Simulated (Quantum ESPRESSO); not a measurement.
**Magnetic state of CrTe2 from several starts**

A self-consistent run ends on one state, which hangs on the start. Several orders of CrTe2 are started in Quantum ESPRESSO and their energies compared.

Method: LDA with U = 3.5 eV on Cr d (ortho-atomic projectors); plane waves with GBRV 1.5 LDA potentials, no spin-orbit coupling, in Quantum ESPRESSO 7.5.

### Step 1. The structure

It takes space group P-3m1 (No. 164, trigonal). The conventional cell has a = 3.863 Å, b = 3.863 Å, c = 6.200 Å, α = 90.00°, β = 90.00°, γ = 120.00°. Nearest to Cr lie 6 Te at 2.71 Å. Nearest to Te lie 3 Cr at 2.71 Å. Farther neighbours and most contacts between anions are not listed.

The cell comes from Materials Project 2023-11-01, a database of computed structures, and need not be the stable phase.

### Step 2. Run 1 (ferro +)

The signs are those of the starting moments on the seeded atoms, the atoms that are given a moment.

The input, pw.in:

```
&CONTROL
  calculation = 'scf'
  prefix = 'pwscf'
  outdir = './tmp'
  pseudo_dir = './pseudo'
  disk_io = 'nowf'
/
&SYSTEM
  ibrav = 0
  celldm(1) = 8
  nat = 3
  ntyp = 2
  ecutwfc = 40
  ecutrho = 280
  nbnd = 22
  occupations = 'smearing'
  smearing = 'fd'
  degauss = 0.00367493
  nspin = 2
  starting_magnetization(1) = 0.2143
  starting_magnetization(2) = 0
/
&ELECTRONS
  conv_thr = 6d-09
  electron_maxstep = 150
  mixing_beta = 0.3
/
ATOMIC_SPECIES
Cr     51.9961 cr_lda_v1.5.uspp.F.UPF
Te    127.6000 te_lda_v1.uspp.F.UPF
CELL_PARAMETERS alat
   0.9125628217029    0.0000000000000    0.0000000000000
  -0.4562814108632    0.7903025861580    0.0000000000000
   0.0000000000000    0.0000000000000    1.4644322082627
ATOMIC_POSITIONS crystal
Cr      0.0000000000    0.0000000000    0.5000000000
Te      0.3333333300    0.6666666700    0.2521245300
Te      0.6666666700    0.3333333300    0.7478754700
K_POINTS automatic
6 6 6 0 0 0
HUBBARD {ortho-atomic}
U Cr-3d 3.5000
```

On the command line:

```sh
> OMP_NUM_THREADS=1 mpirun -n 4 pw.x -nk 4 -in pw.in > pw.out
```

The program printed:

```text
Program PWSCF v.7.5 starts

     Message from routine setup:
     using ibrav=0 with symmetry is DISCOURAGED, use correct ibrav instead

     K-points division:     npool     =       4
     Subspace diagonalization in iterative solution of the eigenvalue problem:

     G-vector sticks info
     --------------------
     sticks:   dense  smooth     PW     G-vecs:    dense   smooth      PW
     Sum        1039     583    187                42873    18485    3043

     Using Slab Decomposition

     bravais-lattice index     =            0
     lattice parameter (alat)  =       8.0000  a.u.
     unit-cell volume          =     540.7486 (a.u.)^3
     number of atoms/cell      =            3
     number of atomic types    =            2
     number of electrons       =        26.00
     number of Kohn-Sham states=           22
     kinetic-energy cutoff     =      40.0000  Ry
     charge density cutoff     =     280.0000  Ry
     scf convergence threshold =      6.0E-09
     mixing beta               =       0.3000
     number of iterations used =            8  plain     mixing
     Exchange-correlation= SLA  PZ   NOGX NOGC
                           (   1   1   0   0   0   0   0)
     Hubbard projectors: ortho-atomic
     Hubbard parameters of DFT+U (Dudarev formulation) in eV:
     U(Cr-3d) =  3.5000

     Internal variables: lda_plus_u =T, lda_plus_u_kind = 0

     Internal variables: orbital_resolved =F, hub_pot_fix =F, apply_U = F

     celldm(1)=   8.000000  celldm(2)=   0.000000  celldm(3)=   0.000000
     celldm(4)=   0.000000  celldm(5)=   0.000000  celldm(6)=   0.000000

     crystal axes: (cart. coord. in units of alat)
               a(1) = (   0.912563   0.000000   0.000000 )
               a(2) = (  -0.456281   0.790303   0.000000 )
               a(3) = (   0.000000   0.000000   1.464432 )

     reciprocal axes: (cart. coord. in units 2 pi/alat)
               b(1) = (  1.095815  0.632669 -0.000000 )
               b(2) = (  0.000000  1.265338  0.000000 )
               b(3) = (  0.000000 -0.000000  0.682859 )

     PseudoPot. # 1 for Cr read from file:
     cr_lda_v1.5.uspp.F.UPF
     Pseudo is Ultrasoft + core correction, Zval = 14.0
     Generated by new atomic code, or converted to UPF format
     Using radial grid of  857 points,  6 beta functions with:
                l(1) =   0
                l(2) =   0
                l(3) =   1
                l(4) =   1
                l(5) =   2
                l(6) =   2
     Q(r) pseudized with  8 coefficients,  rinner =    0.950   0.950   0.950
                                                       0.950   0.950

     PseudoPot. # 2 for Te read from file:
     te_lda_v1.uspp.F.UPF
     Pseudo is Ultrasoft + core correction, Zval =  6.0
     Generated by new atomic code, or converted to UPF format
     Using radial grid of  891 points,  5 beta functions with:
                l(1) =   0
                l(2) =   0
                l(3) =   1
                l(4) =   1
                l(5) =   2
     Q(r) pseudized with  6 coefficients,  rinner =    1.800   1.800   1.800
                                                       1.800   1.800

     atomic species   valence    mass     pseudopotential
     Cr               14.00    51.99610     Cr( 1.00)
     Te                6.00   127.60000     Te( 1.00)

     Starting magnetic structure
     atomic species   magnetization
     Cr              0.214
     Te              0.000

     12 Sym. Ops., with inversion, found

   Cartesian axes

     site n.     atom                  positions (alat units)
         1        Cr     tau(   1) = (   0.0000000   0.0000000   0.7322161  )
         2        Te     tau(   2) = (  -0.0000000   0.5268684   0.3692193  )
         3        Te     tau(   3) = (   0.4562814   0.2634342   1.0952129  )

     number of k points=    34  Fermi-Dirac smearing, width (Ry)=  0.0037
                       cart. coord. in units 2pi/alat
        k(    1) = (   0.0000000   0.0000000   0.0000000), wk =   0.0046296
        k(    2) = (   0.0000000   0.0000000   0.1138098), wk =   0.0092593
        k(    3) = (   0.0000000   0.0000000   0.2276195), wk =   0.0092593
        k(    4) = (   0.0000000   0.0000000  -0.3414293), wk =   0.0046296
        k(    5) = (   0.0000000   0.2108897   0.0000000), wk =   0.0277778
        [... 29 further k-points ...]

     Dense  grid:    42873 G-vectors     FFT dimensions: (  40,  40,  64)

     Smooth grid:    18485 G-vectors     FFT dimensions: (  30,  30,  48)

     Generating pointlists ...
     new r_m :   0.2639 (alat units)  2.1114 (a.u.) for type    1
     new r_m :   0.2639 (alat units)  2.1114 (a.u.) for type    2

     Initial potential from superposition of free atoms

     starting charge      24.9996, renormalised to      26.0000

     negative rho (up, down):  7.811E-04 5.028E-04

     STARTING HUBBARD OCCUPATIONS:

     =================== HUBBARD OCCUPATIONS ===================
     ------------------------ ATOM    1 ------------------------
     Tr[ns(  1)] (up, down, total) =   3.40000  0.00000  3.40000
     Atomic magnetic moment for atom   1 =   3.40000
     [... lines left out ...]
     Number of occupied Hubbard levels =    3.4000

     Atomic wfc used for Hubbard projectors are orthogonalized

     Starting wfcs are   18 randomized atomic wfcs +    4 random wfcs

     Self-consistent Calculation

     iteration #  1     ecut=    40.00 Ry     beta= 0.30
     Davidson diagonalization with overlap
     ethr =  1.00E-02,  avg # of iterations =  5.4

     =================== HUBBARD OCCUPATIONS ===================
     ------------------------ ATOM    1 ------------------------
     Tr[ns(  1)] (up, down, total) =   3.67168  0.47214  4.14383
     Atomic magnetic moment for atom   1 =   3.19954
     [... lines left out ...]
     Number of occupied Hubbard levels =    4.1438

     negative rho (up, down):  4.225E-04 9.105E-04

     total energy              =    -228.32739194 Ry
     estimated scf accuracy    <       0.40202633 Ry

     total magnetization       =     2.57 Bohr mag/cell
     absolute magnetization    =     3.71 Bohr mag/cell

     iteration #  2     ecut=    40.00 Ry     beta= 0.30
     Davidson diagonalization with overlap
     ethr =  1.55E-03,  avg # of iterations =  1.9

     negative rho (up, down):  1.511E-04 1.048E-03

     total energy              =    -228.37196661 Ry
     estimated scf accuracy    <       0.29541786 Ry

     total magnetization       =     2.98 Bohr mag/cell
     absolute magnetization    =     4.07 Bohr mag/cell

     iteration #  3     ecut=    40.00 Ry     beta= 0.30
     Davidson diagonalization with overlap
     ethr =  1.14E-03,  avg # of iterations =  1.2

     negative rho (up, down):  0.000E+00 1.322E-03

     total energy              =    -228.41143933 Ry
     estimated scf accuracy    <       0.03621604 Ry

     total magnetization       =     2.89 Bohr mag/cell
     absolute magnetization    =     3.90 Bohr mag/cell

     [... further iterations left out ...]

     iteration #  9     ecut=    40.00 Ry     beta= 0.30
     Davidson diagonalization with overlap
     ethr =  1.99E-08,  avg # of iterations =  1.8

     negative rho (up, down):  0.000E+00 2.882E-03

     total energy              =    -228.42001716 Ry
     estimated scf accuracy    <       0.00000095 Ry

     total magnetization       =     2.95 Bohr mag/cell
     absolute magnetization    =     4.20 Bohr mag/cell

     iteration # 10     ecut=    40.00 Ry     beta= 0.30
     Davidson diagonalization with overlap
     ethr =  3.64E-09,  avg # of iterations =  2.5

     negative rho (up, down):  0.000E+00 2.895E-03

     total energy              =    -228.42001740 Ry
     estimated scf accuracy    <       0.00000027 Ry

     total magnetization       =     2.95 Bohr mag/cell
     absolute magnetization    =     4.20 Bohr mag/cell

     iteration # 11     ecut=    40.00 Ry     beta= 0.30
     Davidson diagonalization with overlap
     ethr =  1.04E-09,  avg # of iterations =  2.2

     negative rho (up, down):  0.000E+00 2.896E-03

     total energy              =    -228.42001765 Ry
     estimated scf accuracy    <          7.6E-09 Ry

     total magnetization       =     2.95 Bohr mag/cell
     absolute magnetization    =     4.20 Bohr mag/cell

     iteration # 12     ecut=    40.00 Ry     beta= 0.30
     Davidson diagonalization with overlap
     ethr =  2.92E-11,  avg # of iterations =  4.2

     negative rho (up, down):  0.000E+00 2.897E-03

     Magnetic moment per site  (integrated on atomic sphere of radius R)
     atom   1 (R=0.264)  charge= 12.5238  magn=  3.3038
     atom   2 (R=0.264)  charge=  3.1742  magn= -0.1848
     atom   3 (R=0.264)  charge=  3.1742  magn= -0.1848

     End of self-consistent calculation

     =================== HUBBARD OCCUPATIONS ===================
     ------------------------ ATOM    1 ------------------------
     Tr[ns(  1)] (up, down, total) =   4.09926  0.49415  4.59341
     Atomic magnetic moment for atom   1 =   3.60511
     [... lines left out ...]
     Number of occupied Hubbard levels =    4.5934

     [... lines left out ...]
     the Fermi energy is     6.9467 ev

!    total energy              =    -228.42001766 Ry
     estimated scf accuracy    <          4.0E-09 Ry
     smearing contrib. (-TS)   =      -0.00056021 Ry
     internal energy E=F+TS    =    -228.41945744 Ry

     The total energy is F=E-TS. E is the sum of the following terms:
     one-electron contribution =    -150.63249503 Ry
     hartree contribution      =      83.90237819 Ry
     xc contribution           =     -51.15227126 Ry
     ewald contribution        =    -110.66681504 Ry
     Hubbard energy            =       0.12974570 Ry

     total magnetization       =     2.95 Bohr mag/cell
     absolute magnetization    =     4.20 Bohr mag/cell

     convergence has been achieved in  12 iterations

=------------------------------------------------------------------------------=
   JOB DONE.
=------------------------------------------------------------------------------=
```

Run time: 16 s. Hardware: 4 MPI ranks of Arm Neoverse V2, shared host; peak memory 0.48 GiB.

Spin moment in the atom's sphere by atom:

```
atom  spin moment in the atom's sphere (μB)
 Cr1                                   3.30
 Te2                                  -0.18
 Te3                                  -0.18
```

This step gave:

```yaml
smearing_term_ts: 0.007622 eV
magnetization: 2.948 μB
absolute_magnetization: 4.2 μB
final_state: ferromagnetic
```

(Part 1 of 3 ends here.)

[Logs and program files are shortened in this print: banners, set-up blocks, solver, clock and traceback lines can be left out without a mark of their own.]

[Logs are printed without paths, hosts, clocks, repeated set-up lines and the standing remarks that a program may print on its own settings, such as how far it seeks lower states.]

[Hosts, paths, dates, database ids (printed as entryN), source tags and the programs' standing remarks are cut or masked in the printed files.]

[Where a cell is said to come from a database of computed structures, the database is the Materials Project.]
